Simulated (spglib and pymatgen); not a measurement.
Simulated powder pattern, Cu Kα1, λ = 1.54056 Å (kinematic, ideal powder, no thermal factors, no anomalous dispersion; the 14 strongest lines at most, above 1 %, up to 2θ = 90°):

```tsv
2θ (°)	I/Imax (%)
20.55	100
26.69	54
33.58	29
34.25	27
36.82	15
37.14	22
43.67	14
50.16	9.4
51.20	8.9
52.63	8.2
53.79	16
54.49	20
54.98	10
67.20	7.0
```

### Question
Which structure gives this pattern?
A. Ge2Pt, Pnnm (No. 58), a = 5.7411 Å, b = 6.2216 Å, c = 2.9888 Å, α = β = γ = 90.00°
B. BaF2, Fm-3m (No. 225), a = b = c = 6.2257 Å, α = β = γ = 90.00°
C. PtF4, Fdd2 (No. 43), a = 9.2988 Å, b = 9.5887 Å, c = 5.6653 Å, α = β = γ = 90.00°
D. PtS2, P-3m1 (No. 164), a = b = 3.5487 Å, c = 5.5971 Å, α = β = 90.00°, γ = 120.00°

### Answer
C, PtF4, Fdd2 (No. 43), a = 9.2988 Å, b = 9.5887 Å, c = 5.6653 Å, α = β = γ = 90.00°

Other candidates: Ge2Pt, DFT-relaxed, Materials Project mp-1543; BaF2, DFT-relaxed, Materials Project mp-1029; PtS2, DFT-relaxed, Materials Project mp-762.

Coordinates from mp-8943 of the Materials Project (computed, not measured). Analysis: spglib and pymatgen, 0.01 Å.
